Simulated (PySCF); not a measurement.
C₃H₁₂AlN, charge +1, doublet, geometry from GFN2-xTB (such geometries of metal compounds can be far from the true shape) (a state made from the parent by changing its charge; the spin is typed, not shown lowest), with bond 15-14 at 1.8 times its length; PySCF with CASSCF(9,8)/STO-3G.

Here is a job for PySCF.
```python
from pyscf import gto, scf, mcscf
import numpy

mol = gto.M(
    atom='''
Al   -0.14132784    0.06985167    0.11841493
C     0.05504161    2.06192096   -0.14396462
H     1.05229911    2.39927569    0.14266733
H    -0.67562037    2.56102268    0.49330567
H    -0.14131479    2.34118420   -1.18026583
C     0.43906235   -0.64894183    1.91347124
H     1.41191490   -0.24652298    2.19996897
H     0.48293595   -1.73911617    1.90432640
H    -0.29627160   -0.33838029    2.65638334
C    -1.79416486   -0.77042042   -0.68021929
H    -2.65763828   -0.42873701   -0.10859968
H    -1.74771222   -1.85884724   -0.61994327
H    -1.92533580   -0.46735114   -1.72013841
N     1.33011152   -0.65741131   -1.11446597
H     1.38778167   -2.49604919   -1.12239801
H     2.26065080   -0.33866931   -0.83708922
H     1.20078840   -0.36652646   -2.08559892
''',
    basis='sto-3g',
    charge=1,
    spin=1,
    verbose=4,
)

mf = scf.ROHF(mol)
mf.kernel()
mc = mcscf.CASSCF(mf, 8, 9)
mc.fix_spin_(ss=0.75)
mc.kernel()
occ = numpy.linalg.eigvalsh(mc.fcisolver.make_rdm1(mc.ci, mc.ncas, mc.nelecas))[::-1]
ss = mc.fcisolver.spin_square(mc.ci, mc.ncas, mc.nelecas)[0]
print('natural occupations', occ.round(4), ' <S^2>', round(ss, 4))
```

What does PySCF print? Leave out banner, timings and long lists.


```
PySCF version 2.14.0

[INPUT] verbose = 4
[INPUT] num. atoms = 17
[INPUT] num. electrons = 49
[INPUT] charge = 1
[INPUT] spin (= nelec alpha-beta = 2S) = 1
[INPUT] symmetry False subgroup None
[INPUT] Mole.unit = angstrom
[INPUT] Symbol           X                Y                Z      unit          X                Y                Z       unit  Magmom
[...]
nuclear repulsion = 231.701845092372
number of shells = 29
number of NR pGTOs = 123
number of NR cGTOs = 41
basis = sto-3g
ecp = {}

******** <class 'pyscf.scf.rohf.ROHF'> ********
method = ROHF
initial guess = minao
damping factor = 0
level_shift factor = 0
DIIS = <class 'pyscf.scf.diis.CDIIS'>
diis_start_cycle = 1
diis_space = 8
diis_damp = 0
SCF conv_tol = 1e-09
SCF conv_tol_grad = None
SCF max_cycles = 50
direct_scf = True
direct_scf_tol = 1e-13
num. doubly occ = 24  num. singly occ = 1
Set gradient conv threshold to 3.16228e-05
init E= -411.462925856085
[...]
cycle= 1 E= -411.538296529129  delta_E= -0.0754  |g|= 0.297  |ddm|= 3.09
[...]
cycle= 2 E= -411.57977348034  delta_E= -0.0415  |g|= 0.124  |ddm|= 0.465
[...]
cycle= 3 E= -411.589285822719  delta_E= -0.00951  |g|= 0.055  |ddm|= 0.203
[...]
cycle= 4 E= -411.59255321871  delta_E= -0.00327  |g|= 0.0189  |ddm|= 0.125
[...]
cycle= 5 E= -411.593207505761  delta_E= -0.000654  |g|= 0.00674  |ddm|= 0.0706
[...]
cycle= 6 E= -411.593256953883  delta_E= -4.94e-05  |g|= 0.00191  |ddm|= 0.0187
[...]
cycle= 7 E= -411.59326052262  delta_E= -3.57e-06  |g|= 0.00119  |ddm|= 0.00793
[...]
cycle= 8 E= -411.593261676426  delta_E= -1.15e-06  |g|= 0.000324  |ddm|= 0.00357
[...]
cycle= 9 E= -411.593261817687  delta_E= -1.41e-07  |g|= 0.000193  |ddm|= 0.00128
[...]
cycle= 10 E= -411.593261855452  delta_E= -3.78e-08  |g|= 7.44e-05  |ddm|= 0.000538
[...]
cycle= 11 E= -411.593261860253  delta_E= -4.8e-09  |g|= 1.81e-05  |ddm|= 0.000151
[...]
cycle= 12 E= -411.593261860627  delta_E= -3.74e-10  |g|= 7e-06  |ddm|= 5.06e-05
[...]
Extra cycle  E= -411.593261860657  delta_E= -2.98e-11  |g|= 3.27e-06  |ddm|= 1.66e-05
converged SCF energy = -411.593261860657

******** <class 'pyscf.mcscf.mc1step.CASSCF'> ********
CAS (5e+4e, 8o), ncore = 20, nvir = 13
max_cycle_macro = 50
max_cycle_micro = 4
conv_tol = 1e-07
conv_tol_grad = None
orbital rotation max_stepsize = 0.02
orbital rotation threshold for CI restart = 0.01
augmented hessian ah_max_cycle = 30
augmented hessian ah_conv_tol = 1e-12
augmented hessian ah_linear dependence = 1e-14
augmented hessian ah_level shift = 1e-08
augmented hessian ah_start_tol = 2.5
augmented hessian ah_start_cycle = 3
augmented hessian ah_grad_trust_region = 3
kf_trust_region = 3
kf_interval = 4
ci_response_space = 4
ci_grad_trust_region = 3
with_dep4 0
natorb = False
canonicalization = True
sorting_mo_energy = False
ao2mo_level = 2
internal_rotation = False
******** <class 'pyscf.fci.addons.SpinPenaltyFCISolver'> ********
max. cycles = 50
conv_tol = 1e-08
davidson only = True
linear dependence = 1e-12
level shift = 0.001
max iter space = 12
nroots = 1
pspace_size = 400
spin = None
CASCI E = -411.669690062319  S^2 = 0.7500000
Set conv_tol_grad to 0.000316228
macro iter   1 ( 21 JK    4 micro), CASSCF E = -411.689667459812  dE = -1.99773975e-02  S^2 = 0.7500000
               |grad[o]|=0.0749  |grad[c]|=0.0435  |ddm|=0.048  |maxRot[o]|=0.184
macro iter   2 ( 21 JK    4 micro), CASSCF E = -411.691845738900  dE = -2.17827909e-03  S^2 = 0.7500000
               |grad[o]|=0.0205  |grad[c]|=0.0201  |ddm|=0.00971  |maxRot[o]|=0.222
macro iter   3 ( 12 JK    3 micro), CASSCF E = -411.692586349036  dE = -7.40610136e-04  S^2 = 0.7500000
               |grad[o]|=0.00872  |grad[c]|=0.0133  |ddm|=0.0127  |maxRot[o]|=0.149
macro iter   4 ( 21 JK    4 micro), CASSCF E = -411.694947938178  dE = -2.36158914e-03  S^2 = 0.7500000
               |grad[o]|=0.0115  |grad[c]|=0.0202  |ddm|=0.0154  |maxRot[o]|=0.312
macro iter   5 ( 21 JK    4 micro), CASSCF E = -411.698773816958  dE = -3.82587878e-03  S^2 = 0.7500000
               |grad[o]|=0.0169  |grad[c]|=0.0106  |ddm|=0.0251  |maxRot[o]|=0.312
macro iter   6 ( 21 JK    4 micro), CASSCF E = -411.701958153831  dE = -3.18433687e-03  S^2 = 0.7500000
               |grad[o]|=0.0197  |grad[c]|=0.0206  |ddm|=0.0186  |maxRot[o]|=0.241
macro iter   7 ( 21 JK    4 micro), CASSCF E = -411.703674289335  dE = -1.71613550e-03  S^2 = 0.7500000
               |grad[o]|=0.0173  |grad[c]|=0.0285  |ddm|=0.0195  |maxRot[o]|=0.163
macro iter   8 ( 20 JK    4 micro), CASSCF E = -411.704143282006  dE = -4.68992671e-04  S^2 = 0.7500000
               |grad[o]|=0.0112  |grad[c]|=0.0135  |ddm|=0.0188  |maxRot[o]|= 0.09
macro iter   9 ( 21 JK    4 micro), CASSCF E = -411.704100667882  dE =  4.26141244e-05  S^2 = 0.7500000
               |grad[o]|=0.00697  |grad[c]|=0.00526  |ddm|=0.00685  |maxRot[o]|=0.105
macro iter  10 ( 21 JK    4 micro), CASSCF E = -411.704355680718  dE = -2.55012837e-04  S^2 = 0.7500000
               |grad[o]|=0.0064  |grad[c]|=0.00508  |ddm|=0.00656  |maxRot[o]|=0.0654
macro iter  11 ( 21 JK    4 micro), CASSCF E = -411.704253703568  dE =  1.01977150e-04  S^2 = 0.7500000
               |grad[o]|=0.00569  |grad[c]|=0.00627  |ddm|=0.00625  |maxRot[o]|=0.0933
macro iter  12 ( 21 JK    4 micro), CASSCF E = -411.704404396188  dE = -1.50692620e-04  S^2 = 0.7500000
               |grad[o]|=0.00558  |grad[c]|=0.00155  |ddm|=0.00351  |maxRot[o]|=0.0461
macro iter  13 ( 21 JK    4 micro), CASSCF E = -411.704503794023  dE = -9.93978344e-05  S^2 = 0.7500000
               |grad[o]|=0.00535  |grad[c]|=0.00356  |ddm|=0.00723  |maxRot[o]|=0.0318
macro iter  14 ( 21 JK    4 micro), CASSCF E = -411.704522897308  dE = -1.91032859e-05  S^2 = 0.7500000
               |grad[o]|=0.00519  |grad[c]|=0.004  |ddm|=0.0059  |maxRot[o]|=0.0213
macro iter  15 (  7 JK    2 micro), CASSCF E = -411.704696717687  dE = -1.73820378e-04  S^2 = 0.7500000
               |grad[o]|=0.00504  |grad[c]|=0.00626  |ddm|=0.00461  |maxRot[o]|=0.0554
[...]
               |grad[o]|=0.00382  |grad[c]|=0.0021  |ddm|=0.0046  |maxRot[o]|=0.0513
macro iter  22 ( 15 JK    4 micro), CASSCF E = -411.704847470133  dE =  1.52542697e-04  S^2 = 0.7500000
               |grad[o]|=0.00367  |grad[c]|=0.0154  |ddm|=0.0139  |maxRot[o]|=0.0932
macro iter  23 ( 21 JK    4 micro), CASSCF E = -411.704874935755  dE = -2.74656220e-05  S^2 = 0.7500000
               |grad[o]|=0.0039  |grad[c]|=0.00173  |ddm|=0.00303  |maxRot[o]|=0.00817
macro iter  24 ( 17 JK    4 micro), CASSCF E = -411.704975566167  dE = -1.00630412e-04  S^2 = 0.7500000
               |grad[o]|=0.004  |grad[c]|=0.00393  |ddm|=0.00491  |maxRot[o]|=0.0354
macro iter  25 (  7 JK    2 micro), CASSCF E = -411.705074529389  dE = -9.89632219e-05  S^2 = 0.7500000
               |grad[o]|=0.00393  |grad[c]|=0.00167  |ddm|=0.00502  |maxRot[o]|=0.0497
macro iter  26 ( 15 JK    4 micro), CASSCF E = -411.704955139515  dE =  1.19389873e-04  S^2 = 0.7500000
               |grad[o]|=0.00385  |grad[c]|=0.0131  |ddm|=0.013  |maxRot[o]|=0.0918
macro iter  27 ( 21 JK    4 micro), CASSCF E = -411.704986962249  dE = -3.18227338e-05  S^2 = 0.7500000
               |grad[o]|=0.00418  |grad[c]|=0.00154  |ddm|=0.00354  |maxRot[o]|=0.0118
macro iter  28 ( 21 JK    4 micro), CASSCF E = -411.705041233303  dE = -5.42710543e-05  S^2 = 0.7500000
               |grad[o]|=0.00435  |grad[c]|=0.00318  |ddm|=0.0062  |maxRot[o]|= 0.02
macro iter  29 (  7 JK    2 micro), CASSCF E = -411.705133046162  dE = -9.18128582e-05  S^2 = 0.7500000
               |grad[o]|=0.00467  |grad[c]|=0.00375  |ddm|=0.00441  |maxRot[o]|=0.0495
macro iter  30 (  7 JK    2 micro), CASSCF E = -411.705226155254  dE = -9.31090921e-05  S^2 = 0.7500000
               |grad[o]|=0.00453  |grad[c]|=0.00127  |ddm|=0.00519  |maxRot[o]|=0.0563
macro iter  31 ( 17 JK    4 micro), CASSCF E = -411.705159315901  dE =  6.68393529e-05  S^2 = 0.7500000
               |grad[o]|=0.00423  |grad[c]|=0.00842  |ddm|=0.0117  |maxRot[o]|=0.103
macro iter  32 ( 21 JK    4 micro), CASSCF E = -411.705384761355  dE = -2.25445454e-04  S^2 = 0.7500000
               |grad[o]|=0.00487  |grad[c]|=0.00468  |ddm|=0.00521  |maxRot[o]|=0.0851
macro iter  33 ( 21 JK    4 micro), CASSCF E = -411.705975318418  dE = -5.90557062e-04  S^2 = 0.7500000
               |grad[o]|=0.00507  |grad[c]|=0.0186  |ddm|=0.0239  |maxRot[o]|=0.0861
macro iter  34 ( 21 JK    4 micro), CASSCF E = -411.708172685215  dE = -2.19736680e-03  S^2 = 0.7500000
               |grad[o]|=0.00546  |grad[c]|=0.0114  |ddm|=0.0115  |maxRot[o]|=0.131
macro iter  35 ( 12 JK    3 micro), CASSCF E = -411.711825746407  dE = -3.65306119e-03  S^2 = 0.7500000
               |grad[o]|=0.00755  |grad[c]|=0.0216  |ddm|=0.0269  |maxRot[o]|=0.127
macro iter  36 ( 21 JK    4 micro), CASSCF E = -411.715469101925  dE = -3.64335552e-03  S^2 = 0.7500000
               |grad[o]|=0.00901  |grad[c]|=0.0127  |ddm|=0.00855  |maxRot[o]|=0.146
macro iter  37 ( 21 JK    4 micro), CASSCF E = -411.716260297614  dE = -7.91195689e-04  S^2 = 0.7500000
               |grad[o]|=0.0084  |grad[c]|=0.0161  |ddm|=0.013  |maxRot[o]|=0.0781
macro iter  38 (  7 JK    2 micro), CASSCF E = -411.716637196397  dE = -3.76898783e-04  S^2 = 0.7500000
               |grad[o]|=0.00678  |grad[c]|=0.00632  |ddm|=0.0111  |maxRot[o]|=0.0597
macro iter  39 ( 21 JK    4 micro), CASSCF E = -411.716720308649  dE = -8.31122526e-05  S^2 = 0.7500000
               |grad[o]|=0.00596  |grad[c]|=0.00561  |ddm|=0.0268  |maxRot[o]|=0.0155
macro iter  40 ( 17 JK    4 micro), CASSCF E = -411.716937051383  dE = -2.16742734e-04  S^2 = 0.7500000
               |grad[o]|=0.00697  |grad[c]|=0.00391  |ddm|= 0.01  |maxRot[o]|=0.0693
macro iter  41 (  7 JK    2 micro), CASSCF E = -411.717099080216  dE = -1.62028833e-04  S^2 = 0.7500000
               |grad[o]|=0.0066  |grad[c]|=0.00218  |ddm|=0.00852  |maxRot[o]|=0.0695
macro iter  42 (  7 JK    2 micro), CASSCF E = -411.717241743843  dE = -1.42663626e-04  S^2 = 0.7500000
               |grad[o]|=0.00686  |grad[c]|=0.00416  |ddm|=0.0152  |maxRot[o]|=0.0696
macro iter  43 ( 16 JK    4 micro), CASSCF E = -411.717250513872  dE = -8.77002907e-06  S^2 = 0.7500000
               |grad[o]|=0.00746  |grad[c]|=0.00717  |ddm|=0.0214  |maxRot[o]|=0.0897
macro iter  44 (  7 JK    2 micro), CASSCF E = -411.717381311155  dE = -1.30797283e-04  S^2 = 0.7500000
               |grad[o]|=0.00727  |grad[c]|=0.00244  |ddm|=0.0107  |maxRot[o]|=0.0697
macro iter  45 (  7 JK    2 micro), CASSCF E = -411.717519893900  dE = -1.38582745e-04  S^2 = 0.7500000
               |grad[o]|=0.00741  |grad[c]|=0.00537  |ddm|=0.0204  |maxRot[o]|=0.0697
macro iter  46 ( 16 JK    4 micro), CASSCF E = -411.717500609550  dE =  1.92843494e-05  S^2 = 0.7500000
               |grad[o]|=0.00814  |grad[c]|=0.014  |ddm|=0.0246  |maxRot[o]|=0.0892
macro iter  47 ( 21 JK    4 micro), CASSCF E = -411.717561005192  dE = -6.03956417e-05  S^2 = 0.7500000
               |grad[o]|=0.00738  |grad[c]|=0.00122  |ddm|=0.00611  |maxRot[o]|=0.0103
macro iter  48 ( 21 JK    4 micro), CASSCF E = -411.717645763348  dE = -8.47581557e-05  S^2 = 0.7500000
               |grad[o]|=0.00725  |grad[c]|=0.00225  |ddm|=0.0102  |maxRot[o]|=0.0108
macro iter  49 ( 17 JK    4 micro), CASSCF E = -411.717824092099  dE = -1.78328752e-04  S^2 = 0.7500000
               |grad[o]|=0.00727  |grad[c]|=0.00361  |ddm|=0.0128  |maxRot[o]|=0.0499
macro iter  50 ( 21 JK    4 micro), CASSCF E = -411.717926995305  dE = -1.02903206e-04  S^2 = 0.7500000
               |grad[o]|=0.00752  |grad[c]|=0.00881  |ddm|=0.0161  |maxRot[o]|=0.0431
1-step CASSCF not converged,  50 macro (814 JK 174 micro) steps
CASSCF canonicalization
Density matrix diagonal elements [1.9830254  1.76817647 1.82855448 1.69304017 1.34780231 0.27677325
 0.07755918 0.02506874]
CASSCF energy = -411.717926995305
CASCI E = -411.717926995305  E(CI) = -16.2313335512302  S^2 = 0.7500000
natural occupations [1.9991 1.9784 1.9539 1.7335 1.0011 0.2672 0.0452 0.0216]  <S^2> 0.75
```

Convergence was not reached.
